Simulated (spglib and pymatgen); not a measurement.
Simulated powder pattern, Co Kα, λ = 1.79026 Å (kinematic, ideal powder, no thermal factors, no anomalous dispersion; the 14 strongest lines at most, above 1 %, up to 2θ = 90°):

| 2θ (°) | I/Imax (%) |
|---|---|
| 12.04 | 68 |
| 28.67 | 21 |
| 28.92 | 33 |
| 29.86 | 21 |
| 30.21 | 100 |
| 33.84 | 56 |
| 34.80 | 46 |
| 35.04 | 17 |
| 40.78 | 20 |
| 42.05 | 47 |
| 45.62 | 34 |
| 53.42 | 37 |
| 56.31 | 23 |
| 58.63 | 21 |

Pick the candidate that matches the pattern.
A) CsGdCdTe3, Cmcm (No. 63), a = 4.6180 Å, b = 17.0656 Å, c = 11.9736 Å, α = β = γ = 90.00°
B) CsErCdTe3, Cmcm (No. 63), a = 4.5071 Å, b = 17.1309 Å, c = 11.8022 Å, α = β = γ = 90.00°
C) CsLuCdTe3, Cmcm (No. 63), a = 4.4968 Å, b = 17.3751 Å, c = 11.7856 Å, α = β = γ = 90.00°
D) CsGdZnTe3, Cmcm (No. 63), a = 4.4491 Å, b = 17.0513 Å, c = 11.8149 Å, α = β = γ = 90.00°

A, CsGdCdTe3, Cmcm (No. 63), a = 4.6180 Å, b = 17.0656 Å, c = 11.9736 Å, α = β = γ = 90.00°

Other candidates: CsLuCdTe3, DFT-relaxed, Materials Project mp-12492; CsGdZnTe3, DFT-relaxed, Materials Project mp-1104469; CsErCdTe3, DFT-relaxed, Materials Project mp-12488.

Structure: Materials Project mp-1104011, relaxed with DFT. By spglib and pymatgen, symprec 0.01 Å.
